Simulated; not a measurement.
Reaction (SMILES): C=C/C=C\C -> C(/[CH2])=C/C=C + H atom (the C-H bond breaks)

Property: bond dissociation energy (enthalpy at 298 K), in kcal/mol. Terms: 6-31G* and kin with 6d, 5d where marked; no dispersion term unless named; 6-311+G** with 5d; LANL2DZ all-electron up to Ne; no spin-orbit coupling; UHF or UKS for open shells; non-relativistic. Ab initio and DFT rows: single points at B3LYP-D3(BJ) geometries, with unscaled harmonic terms from B3LYP/6-31G* at its own minima.

| level | program | bond dissociation energy (enthalpy at 298 K) (kcal/mol) |
|---|---|---|
| B3LYP/STO-3G | unnamed code | 106.3 |
| B3LYP/3-21G | unnamed code | 81.4 |
| B3LYP/LANL2DZ | unnamed code | 79.5 |
| B3LYP/6-31G | unnamed code | 78.8 |
| B3LYP/6-31G* | unnamed code | 79.7 |
| B3LYP/6-31+G* | unnamed code | 79.0 |
| B3LYP/6-31G** | unnamed code | 80.4 |
| B3LYP/def2-SVP | unnamed code | 78.3 |
| B3LYP/cc-pVDZ | unnamed code | 77.8 |
| B3LYP/6-311+G** | unnamed code | 78.7 |
| B3LYP/def2-TZVPD | unnamed code | 78.5 |

No value to compare with is used here. The 10 habitual levels span 77.8 (B3LYP/cc-pVDZ) to 106.3 kcal/mol (B3LYP/STO-3G); B3LYP/def2-TZVPD gives 78.5.

The sets are all those run for this method; left out are runs that failed, that the program found above a lower state of the same kind, or whose <S^2> lies over 0.5 above the pure value.
